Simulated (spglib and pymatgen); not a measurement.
## VOF3 structure problem

This cell was written in a non-standard basis with a shifted origin.

```xyz
10
Lattice="3.5201 -3.6165 -5.9052 5.1616 -0.8248 -1.3565 4.3781 -6.2794 -1.0213" Properties=species:S:1:pos:R:3 pbc="T T T"
F      7.5366    -7.5777    -6.1686
F      5.3290    -5.9112    -4.8325
F      3.9794    -3.7500    -5.3992
F      6.8449    -3.8329    -5.1947
F      5.3381    -2.8964    -3.2822
F      3.1828    -1.2643    -1.7262
O      4.1402    -5.0804    -2.7094
O      6.9327    -5.0681    -2.8404
V      5.7961    -4.4923    -3.8942
V      8.6996    -6.2030    -2.5551
```

Task: Reduce this cell to its standard setting and name the space group.

Result: Monoclinic, point group 2, Pearson symbol mP10; the primitive cell holds 10 atoms. Sites, in one of the equivalent choices of origin:

Space group P2₁ (No. 4); a = 5.5208 Å, b = 5.4003 Å, c = 5.5838 Å, α = γ = 90.00°, β = 119.09°

| atom | site | symmetry | x | y | z |
|---|---|---|---|---|---|
| V | 2a | 1 | 0.2759 | 0.0515 | 0.2948 |
| O | 2a | 1 | 0.4921 | 0.2200 | 0.5607 |
| F | 2a | 1 | 0.0602 | 0.8969 | 0.3991 |
| F | 2a | 1 | 0.0187 | 0.2790 | 0.0956 |
| F | 2a | 1 | 0.4249 | 0.0526 | 0.0778 |

Coordinates from mp-781081 of the Materials Project (computed, not measured). By spglib and pymatgen, symprec 0.01 Å.
